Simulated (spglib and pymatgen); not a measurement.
# GdTiGe in P4/nmm

Space group P4/nmm, origin choice 1 (No. 129); a = 4.048 Å, b = 4.048 Å, c = 7.853 Å, α = 90.00°, β = 90.00°, γ = 90.00°

```tsv
atom	site	symmetry	x	y	z
Gd	2c	4mm	0.0000	0.5000	0.3557
Ti	2a	-4m2	0.0000	0.0000	0.0000
Ge	2c	4mm	0.5000	0.0000	0.2308
```

Question: List all atoms of the conventional cell.

Answer: 6 atoms, in fractional coordinates:

| atom | x | y | z |
|---|---|---|---|
| Gd | 0.0000 | 0.5000 | 0.3557 |
| Gd | 0.5000 | 0.0000 | 0.6443 |
| Ti | 0.0000 | 0.0000 | 0.0000 |
| Ti | 0.5000 | 0.5000 | 0.0000 |
| Ge | 0.0000 | 0.5000 | 0.7692 |
| Ge | 0.5000 | 0.0000 | 0.2308 |

Coordinates from mp-20869 of the Materials Project (computed, not measured). By spglib and pymatgen, symprec 0.01 Å.
